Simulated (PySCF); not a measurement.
Gas-phase reaction: BF3.H2O + B3O3H3 → BF3 + BH3 + 2 HBO2

Method: PySCF energies plus ideal-gas RRHO corrections (1 bar). † marks an energy on the PBE0/def2-TZVP geometry and frequencies; other levels use their own. CCSD(T) freezes the core. All species are closed-shell singlets. Adducts (BF3.H2O) have no counterpoise correction, and HF, PBE, BLYP, B3LYP and PBE0 lack dispersion. BF3.H2O: computed as isolated molecules; such fragments, hydroxides, amides, oligomers or adducts are transient or little studied in the gas. CCSD(T) isn't extrapolated to the basis-set limit; its ΔH°(298 K) is 442.0 kJ in def2-SVP and 440.2 kJ in def2-TZVPP. The harmonic model lacks anharmonicity and excited electronic states, which grow with temperature; levels with a mode under 35 cm⁻¹ are left out. Internal rotation in BF3.H2O is treated as a harmonic vibration of one conformer, which makes the entropy rough.

ΔH° and ΔS° at 298 K: BLYP/def2-TZVP† 351 kJ, 321 J/K; CCSD(T)/def2-SVP† 442 kJ, 321 J/K; HF/def2-TZVP† 424 kJ, 321 J/K; M06-2X/def2-TZVP† 468 kJ, 321 J/K; PBE/def2-SVP 456 kJ, 329 J/K; PBE/def2-TZVP† 409 kJ, 321 J/K.

Question: With the heat capacities included, give log10 K (1 bar) at 500, 600, 1200, 1400, 1600 K from BLYP/def2-TZVP†, CCSD(T)/def2-SVP†, HF/def2-TZVP†, M06-2X/def2-TZVP†, PBE/def2-SVP, PBE/def2-TZVP†.

Answer: 
```tsv
T (K)	BLYP/def2-TZVP†	CCSD(T)/def2-SVP†	HF/def2-TZVP†	M06-2X/def2-TZVP†	PBE/def2-SVP	PBE/def2-TZVP†
500	-19.9	-29.4	-27.5	-32.2	-30.4	-26.0
600	-13.8	-21.7	-20.2	-24.0	-22.5	-18.9
1200	1.2	-2.8	-2.0	-4.0	-3.0	-1.4
1400	3.2	-0.2	0.5	-1.2	-0.3	1.0
1600	4.7	1.7	2.3	0.9	1.7	2.8
```
